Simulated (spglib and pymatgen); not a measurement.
Space group Pm-3m (No. 221); a = b = c = 4.530 Å, α = β = γ = 90.00°

| atom | site | symmetry | x | y | z |
|---|---|---|---|---|---|
| Sc | 3c | 4/mm.m | 0.0000 | 0.5000 | 0.5000 |
| Sn | 1a | m-3m | 0.0000 | 0.0000 | 0.0000 |
| C | 1b | m-3m | 0.5000 | 0.5000 | 0.5000 |

List the spots of the zero-order Laue zone for the beam along [100].

one of each Friedel pair, out to 0.94 1/Å (kinematic intensities, thin crystal, no double diffraction; above 0.5 % of the strongest):

```tsv
hkl	g (1/Å)	d (Å)	I (%)
011	0.312	3.203	6.8
0 1 -1	0.312	3.203	6.8
020	0.441	2.265	100
002	0.441	2.265	100
022	0.624	1.602	49
0 2 -2	0.624	1.602	49
031	0.698	1.433	2.0
0 3 -1	0.698	1.433	2.0
013	0.698	1.433	2.0
0 1 -3	0.698	1.433	2.0
040	0.883	1.133	21
004	0.883	1.133	21
033	0.937	1.068	1.0
0 3 -3	0.937	1.068	1.0
```

Structure: Materials Project mp-16297, relaxed with DFT. (spglib and pymatgen; tolerance 0.01 Å.)
